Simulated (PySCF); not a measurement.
Gas-phase reaction: 5 InH + NH3 + 2 C3H4 (cyclic) = 5 InCH3 + HCN

Energies from PySCF, thermal terms from the rigid-rotor harmonic-oscillator model, ideal gas at 1 bar. † marks an energy on the PBE0/def2-TZVP geometry and frequencies; other levels use their own. CCSD(T) freezes the core. All species are closed-shell singlets. In: scalar-relativistic def2 core potential, no spin-orbit coupling. InH, InCH3: computed as isolated molecules; such fragments, hydroxides, amides, oligomers or adducts are transient or little studied in the gas. CCSD(T) isn't extrapolated to the basis-set limit.

PBE/def2-SVP gives ΔH°(298 K) = -553 kJ.

Question: What do CCSD(T)/def2-SVP†, ωB97X-V/def2-TZVP†, CCSD(T)/def2-TZVPP† give?

Answer: CCSD(T)/def2-SVP†: -580 kJ; ωB97X-V/def2-TZVP†: -594 kJ; CCSD(T)/def2-TZVPP†: -633 kJ. For scale, ΔH°(298 K) is -553 kJ at this level, -597 kJ at ωB97M-V/def2-TZVP†, and runs from -672 to -231 kJ over the 18 levels computed († marks an energy on the PBE0/def2-TZVP geometry).
